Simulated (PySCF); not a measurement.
Gas-phase reaction: 2 TaCl5 + 5 Br2 → 2 TaBr5 + 5 Cl2

Method: PySCF energies (xtb for GFN2) plus ideal-gas RRHO corrections (1 bar). † marks an energy on the PBE0/def2-TZVP geometry and frequencies; other levels use their own. MP2 freezes the core. All species are closed-shell singlets. Ta: scalar-relativistic def2 core potential, no spin-orbit coupling. Br: all electrons, no relativistic terms. MP2 isn't extrapolated to the basis-set limit; its ΔH°(298 K) is 441.7 kJ in def2-SVP and 350.7 kJ in def2-TZVPP. The harmonic model lacks anharmonicity and excited electronic states, which grow with temperature; levels with a mode under 35 cm⁻¹ are left out. Soft modes under 120 cm⁻¹ make the harmonic entropy rough for TaCl5, TaBr5.

```csv
level,"ΔE electronic, kJ","ΔH°(298 K), kJ","ΔS°(298 K), J/K","ΔG°(1200 K), kJ"
GFN2-xTB,322,324,-18,348
M06-2X/def2-TZVP†,409,409,5,403
MP2/def2-SVP†,442,442,5,436
PBE/def2-TZVP†,409,409,5,403
PBE0/def2-QZVP†,418,418,5,412
r2SCAN/def2-TZVP†,427,427,5,421
```
ΔH° is lowest at GFN2-xTB and highest at MP2/def2-SVP†. No reference value is set beside these.
